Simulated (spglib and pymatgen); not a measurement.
Film: MnPSe3, R-3, hexagonal axes (No. 148), a = b = 6.3996 Å, c = 20.7165 Å, α = β = 90.00°, γ = 120.00°.

Substrate: MgO, Fm-3m (No. 225), a = b = c = 4.1940 Å, α = β = γ = 90.00°; face (111).

Problem. Find a small coincidence cell for low-index faces of MnPSe3 on MgO (111), and its misfit.

Solution. This is not unique; one that fits is lattice matching after Zur and McGill, cells up to 250 Å², about 3 % in length and 1 % in angle, strain as put on the film; geometry alone, chemistry at the interface ignored.

```json
[
 {"film face": "(001)", "film meshes": "4", "substrate meshes": "19", "area (Å²)": "144.7", "side 1 (Å)": "12.93", "side 2 (Å)": "12.93", "angle (°)": "60.0", "strain 1 (%)": "+1.0", "strain 2 (%)": "+1.0"},
 {"film face": "(100)", "film meshes": "none", "substrate meshes": "–", "area (Å²)": "–", "side 1 (Å)": "–", "side 2 (Å)": "–", "angle (°)": "–", "strain 1 (%)": "–", "strain 2 (%)": "–"},
 {"film face": "(110)", "film meshes": "none", "substrate meshes": "–", "area (Å²)": "–", "side 1 (Å)": "–", "side 2 (Å)": "–", "angle (°)": "–", "strain 1 (%)": "–", "strain 2 (%)": "–"},
 {"film face": "(012)", "film meshes": "none", "substrate meshes": "–", "area (Å²)": "–", "side 1 (Å)": "–", "side 2 (Å)": "–", "angle (°)": "–", "strain 1 (%)": "–", "strain 2 (%)": "–"}
]
```

MgO: Coordinates from mp-1265 of the Materials Project (computed, not measured).

The structure is the DFT-relaxed one (GGA, GGA+U or r2SCAN) of Materials Project entry mp-8695. Worked out with spglib and pymatgen to 0.01 Å.
